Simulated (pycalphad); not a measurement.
Computed with pycalphad from the COST 507 light-alloy database (1999), at 1 atm. The database dates from 1999; later assessments differ in places, in temperatures and in the compounds included. Diffusion is slow at the low end, where real alloys seldom reach equilibrium.

**Al-9.75Cu-3.68Mg (at.%): equilibrium cooling sequence**

```json
[
 {"T (°C)": "585.1", "phases above": "LIQUID", "phases below": "FCC_A1 + LIQUID"},
 {"T (°C)": "524.5", "phases above": "FCC_A1 + LIQUID", "phases below": "ALCU_THETA + FCC_A1 + LIQUID"},
 {"T (°C)": "502.8", "phases above": "ALCU_THETA + FCC_A1 + LIQUID", "phases below": "ALCU_THETA + FCC_A1 + SPHASE"}
]
```

Changes were sought between steps of 20 K, so a narrower field can be missed.

Database names, with the compositions (at.%) that they take in these runs: ALCU_THETA: Al 67 Cu 32; SPHASE: Al 50 Cu 25 Mg 25. FCC_A1 is fcc.
